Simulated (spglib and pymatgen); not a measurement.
Space group P6₃ (No. 173); a = b = 10.380 Å, c = 6.104 Å, α = β = 90.00°, γ = 120.00°

| atom | site | symmetry | x | y | z |
|---|---|---|---|---|---|
| Tb | 6c | 1 | 0.3556 | 0.2208 | 0.2563 |
| Cu | 2a | 3.. | 0.0000 | 0.0000 | 0.2077 |
| Ge | 2b | 3.. | 0.3333 | 0.6667 | 0.3388 |
| Se | 6c | 1 | 0.1013 | 0.2617 | 0.2254 |
| Se | 2b | 3.. | 0.6667 | 0.3333 | 0.4518 |
| Se | 6c | 1 | 0.5181 | 0.0932 | 0.0046 |

Task: Which tensor components does the point group allow?

Result: 
- Point group: 6
- Centre of inversion: no
- Chiral (Sohncke) group: yes
- Spontaneous polarisation: allowed, components z
- Dielectric tensor: 2 independent; non-zero ε11, ε22, ε33
- Piezoelectric tensor: 4 independent; non-zero d14, d15, d24, d25, d31, d32, d33
- Elastic tensor: 5 independent; non-zero C11, C12, C13, C22, C23, C33, C44, C55, C66

(Cartesian frame: a along x, b in the xy plane; Voigt indices.)

Structure: Materials Project mp-567428, relaxed with DFT. Worked out with spglib and pymatgen to 0.01 Å.
